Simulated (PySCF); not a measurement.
Gas-phase reaction: 3 C₂H₂ (acetylene) + 6 CH₃ = 4 C₃H₆ (propylene)

Method: PySCF energies plus ideal-gas RRHO corrections (1 bar). The comparison is the NASA 1993 polynomial table, which mixes measured and estimated data. † marks an energy on the PBE0/def2-TZVP geometry and frequencies. MP2 freezes the core. Open shells (unrestricted): CH₃ (multiplicity 2); the rest are closed-shell singlets. MP2 isn't extrapolated to the basis-set limit.

MP2/def2-SVP† gives ΔH°(298 K) = -1505.8 kJ.

**Question.** What does LDA/def2-TZVP† give, and where does the table lie?

**Answer.** LDA/def2-TZVP†: -1851.8 kJ. Table: -1487.2 kJ.
